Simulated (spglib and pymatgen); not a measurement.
Space group Immm (No. 71); a = 5.3493 Å, b = 6.8121 Å, c = 11.5308 Å, α = 90.00°, β = 90.00°, γ = 90.00°

| atom | site | symmetry | x | y | z |
|---|---|---|---|---|---|
| Rb | 4i | mm2 | 0.0000 | 0.0000 | 0.3261 |
| Fe | 4e | 2mm | 0.2502 | 0.0000 | 0.0000 |
| S | 4j | mm2 | 0.5000 | 0.0000 | 0.1530 |
| S | 4g | m2m | 0.0000 | 0.2555 | 0.0000 |

**Question.** Describe the stacking of atomic layers parallel to (110) and the surface mesh of an ideal cut.

**Answer.** Surface mesh 7.211 Å × 7.211 Å, angle 106.2°, area 49.94 Å². The stacking repeats (up to a lateral shift) every 4.207 Å. Layers (atoms within 0.1 Å grouped), per mesh:

```
layer  height (Å)  atoms  gap to next (Å)
-----  ----------  -----  ---------------
1            0.00    Rb2             1.06
2            1.06   Fe S             1.04
3            2.10     S2             1.04
4            3.14   S Fe             1.06
```

The structure is the DFT-relaxed one (GGA, GGA+U or r2SCAN) of Materials Project entry mp-1078517. Worked out with spglib and pymatgen to 0.01 Å.
